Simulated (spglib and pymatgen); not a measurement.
Space group I4/mmm (No. 139); a = b = 4.168 Å, c = 10.690 Å, α = β = γ = 90.00°

```tsv
atom	site	symmetry	x	y	z
Gd	2a	4/mmm	0.0000	0.0000	0.0000
Si	4e	4mm	0.0000	0.0000	0.3929
Ag	4d	-4m2	0.0000	0.5000	0.2500
```

Q: Generate every atomic position in the conventional cell.

A: 10 atoms, in fractional coordinates:

| atom | x | y | z |
|---|---|---|---|
| Gd | 0.0000 | 0.0000 | 0.0000 |
| Gd | 0.5000 | 0.5000 | 0.5000 |
| Si | 0.0000 | 0.0000 | 0.3929 |
| Si | 0.0000 | 0.0000 | 0.6071 |
| Si | 0.5000 | 0.5000 | 0.1071 |
| Si | 0.5000 | 0.5000 | 0.8929 |
| Ag | 0.0000 | 0.5000 | 0.2500 |
| Ag | 0.0000 | 0.5000 | 0.7500 |
| Ag | 0.5000 | 0.0000 | 0.2500 |
| Ag | 0.5000 | 0.0000 | 0.7500 |

Coordinates from mp-21287 of the Materials Project (computed, not measured). By spglib and pymatgen, symprec 0.01 Å.
